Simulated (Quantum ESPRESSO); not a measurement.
K₃NaH₄, space group P4/mmm (No. 123):

```
CELL_PARAMETERS angstrom
      5.55111     0.00000     0.00000
      0.00000     5.55111     0.00000
      0.00000     0.00000     5.46826
ATOMIC_POSITIONS crystal
  K  0.00000 0.00000 0.50000
  K  0.50000 0.00000 0.00000
  K  0.00000 0.50000 0.00000
  Na 0.50000 0.50000 0.50000
  H  0.00000 0.00000 0.00000
  H  0.50000 0.50000 0.00000
  H  0.00000 0.50000 0.50000
  H  0.50000 0.00000 0.50000
```
The cell was made here from a computed Materials Project entry: strained by -1 % along the cube axis and by +0.5 % across it, atoms relaxed (PBE without dispersion, pw.x of a modified build of Quantum ESPRESSO, symmetry kept). The parent is K3NaH4 in Pm-3m; whether this form has been observed was not checked. Stability against distortions was not tested.

| site | Wyckoff letter | site symmetry |
|---|---|---|
| K1 | b | 4/mmm |
| K2 | f | mmm |
| Na | d | 4/mmm |
| H1 | a | 4/mmm |
| H2 | c | 4/mmm |
| H3 | e | mmm |

Cores are frozen. Against all-electron runs on small test molecules, this scheme's |Vzz| missed by +10 % on K.

### Question
Where does symmetry force the field gradient to vanish or to be axial, and what does PBE PAW (JTH datasets; density from pw.x of Quantum ESPRESSO, gradients reconstructed from it by a script) give?

### Answer
```csv
site,by symmetry,Vzz (a.u.),η_Q
K1,"axial, η = 0 (an axis of order 3 or more)",-0.030,0.00
K2,η is free,-0.033,0.11
Na,"axial, η = 0 (an axis of order 3 or more)",under 0.02,–
H1,"axial, η = 0 (an axis of order 3 or more)",under 0.02,–
H2,"axial, η = 0 (an axis of order 3 or more)",under 0.02,–
H3,η is free,under 0.02,–
```
